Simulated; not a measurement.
System: C$_{5}$H$_{11}$O, net charge -1, singlet state. It need not be the lowest isomer of its formula. Whether it binds its extra electron was not tested at this geometry. 
Coordinates optimised at B3LYP-D3(BJ)/def2-TZVP:
```
C
H 1 1.0994
C 1 1.5307 2 107.57
H 3 1.0928 1 110.99 2 59.41
H 3 1.0952 4 107.46 1 -120.99
H 3 1.0975 4 108.09 5 -115.88
C 1 1.5312 2 107.55 3 -118.50
H 7 1.0902 1 110.61 2 -63.39
H 7 1.0956 8 107.78 1 120.64
H 7 1.0965 8 108.57 9 116.45
C 1 1.5324 2 106.96 3 121.01
H 11 1.0965 1 110.03 2 -81.13
H 11 1.0977 12 106.56 1 119.53
C 11 1.5692 12 106.16 13 114.66
O 14 1.3197 11 114.52 12 -58.23
H 14 1.1413 15 115.06 11 121.83
H 14 1.1446 16 102.04 15 -125.89
```
Charge -1, spin multiplicity 1.

Basis-set convergence of Hartree-Fock and CCSD(T) correlation energies (hartree) with the program. Correlated levels leave the core frozen unless marked. No spin-orbit coupling. No relativistic terms.

| basis | functions | E(HF) | E(corr, CCSD(T)) |
|---|---|---|---|
| aug-cc-pVDZ | 237 | -270.59033 | -1.08048 |
| aug-cc-pVTZ | 529 | [?] | [?] |

Problem. Complete the blanks.

Solution. 
- aug-cc-pVTZ, E(HF): -270.65465
- aug-cc-pVTZ, E(corr, CCSD(T)): -1.26779
